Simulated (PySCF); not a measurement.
Gas-phase reaction: 3 SiO + 2 SiO(OH)2 = H3SiOH + 4 SiO2

Method: PySCF energies plus ideal-gas RRHO corrections (1 bar). † marks an energy on the PBE0/def2-TZVP geometry and frequencies; other levels use their own. MP2 freezes the core. All species are closed-shell singlets. SiO(OH)2, H3SiOH: computed as isolated molecules; such fragments, hydroxides, amides, oligomers or adducts are transient or little studied in the gas. MP2 isn't extrapolated to the basis-set limit.

```tsv
level	ΔH°(298 K), kJ
HF/def2-TZVP†	602
MP2/def2-SVP†	?
PBE/def2-SVP	?
PBE/def2-TZVP†	?
PBE0/def2-QZVP†	505
PBE0/def2-TZVP	490
LDA/def2-TZVP†	?
ωB97M-V/def2-TZVP†	538
```

Problem. Complete the blanks.

Solution. 
- MP2/def2-SVP†, ΔH°(298 K), kJ: 475
- PBE/def2-SVP, ΔH°(298 K), kJ: 437
- PBE/def2-TZVP†, ΔH°(298 K), kJ: 423
- LDA/def2-TZVP†, ΔH°(298 K), kJ: 480
